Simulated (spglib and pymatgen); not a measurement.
Space group C2/m (No. 12); a = 12.5112 Å, b = 5.0541 Å, c = 9.9673 Å, α = γ = 90.00°, β = 114.63°

```
atom  site  symmetry       x       y       z
----  ----  --------  ------  ------  ------
Sr      4i         m  0.1551  0.0000  0.7109
In      4i         m  0.1688  0.0000  0.3656
In      4i         m  0.4302  0.0000  0.0922
In      4i         m  0.0694  0.5000  0.4141
In      4i         m  0.1564  0.0000  0.0623
```

Do the factor-group analysis of the Γ-point phonons.

Point group 2/m, 10 atoms in the primitive cell, 30 modes. Γ = 10Ag + 5Bg + 5Au + 10Bu. Acoustic: Au + 2Bu. IR active: 4Au + 8Bu. Raman active: 10Ag + 5Bg. Silent: none. (Labels as in phonopy's character tables, standard setting.)

Structure: Materials Project mp-567207, relaxed with DFT. Worked out with spglib and pymatgen to 0.01 Å.
